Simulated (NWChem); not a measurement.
CH4MgOS; SMILES [SH][Mg][O]C

```xyz
8

Mg    -0.0730     0.1183     0.0014
O     -0.1895    -1.6444     0.0011
C     -0.2630    -3.0149     0.0006
H     -0.1264    -3.4410    -1.0137
H      0.5115    -3.4757     0.6461
H     -1.2423    -3.3809     0.3695
S      0.0915     2.4169     0.0019
H     -1.2505     2.5890    -0.0062
```
Atoms are numbered in this order, from 1.

All runs: NWChem. Pople sets run with spherical d functions. Coordinates come from a PBE0/def2-SVP optimisation. B3LYP is NWChem's, with the RPA form of VWN correlation. GIAO values for the isolated, static molecule; σ is the absolute isotropic shielding, δ = σ(reference) − σ with the isolated reference molecule computed at the same levels (13C: tetramethylsilane, 1H: tetramethylsilane, 17O: water).

**Question.** Estimate the computed values for B3LYP/6-31G*. Quantities: σ Mg1 (ppm); δ O2 (ppm); δ C3 (ppm); δ H4 (rotor mean) (ppm); σ S7 (ppm); δ H8 (ppm).

**Answer.** The σ Mg1 (ppm) is 552.6 and the δ O2 (ppm) is -12.4. The δ C3 (ppm) is 55.4 and the δ H4 (rotor mean) (ppm) is 3.99. The σ S7 (ppm) is 859.0 and the δ H8 (ppm) is -2.01.
